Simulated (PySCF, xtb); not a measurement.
Breaking a bond: NaH, singlet.

Methods: RKS-B3LYP/6-31G* = restricted B3LYP/6-31G*, spherical d run with PySCF 2.14.0; GFN1-xTB (xtb); UHF/LANL2DZ = unrestricted Hartree-Fock/LANL2DZ, with its core potentials past Ne in PySCF 2.14.0.

Total energies in hartree (comparable only within one method and basis):

```tsv
R / Å	RKS-B3LYP/6-31G*	GFN1-xTB	UHF/LANL2DZ
1.43	-162.82064	-0.80276	-0.66534
1.53	-162.83540	-0.81084	-0.68372
1.63	-162.84471	-0.81450	-0.69588
1.68	-162.84778	-0.81527	-0.70011
1.76	-162.85094	-0.81552	-0.70481
1.81	-162.85201	-0.81521	-0.70667
1.89	-162.85256	-0.81411	-0.70821
1.93	-162.85238	-0.81333	-0.70842
2.02	-162.85110	-0.81108	-0.70781
2.04	-162.85068	-0.81049	-0.70750
2.21	-162.84560	-0.80437	-0.70300
2.38	-162.83881	-0.79691	-0.69787
2.54	-162.83169	-0.78931	-0.69362
2.84	-162.81794	-0.77399	-0.68766
3.10	-162.80657	-0.75964	-0.68434
3.45	-162.79279	-0.73934	-0.68169
3.79	-162.78130	-0.71950	-0.68029
4.15	-162.77113	-0.69948	-0.67948
4.62	-162.76063	-0.67644	-0.67895
5.14	-162.75195	-0.65659	-0.67867
5.70	-162.74524	-0.64215	-0.67851
6.68	-162.73813	—	-0.67835
7.65	-162.73461	—	-0.67828
```

Dashes: no converged value, or the column stops at the first point that the program doubted or that broke a chosen test of continuity, which isn't proof of a fault.

The restricted form behind RKS-B3LYP/6-31G* keeps the bonding electrons paired and can't separate into open-shell fragments. The unrestricted determinant behind UHF/LANL2DZ is spin-contaminated at 2.21 to 7.65 Å (<S²> up to 1.0, against 0.00 for a pure singlet).
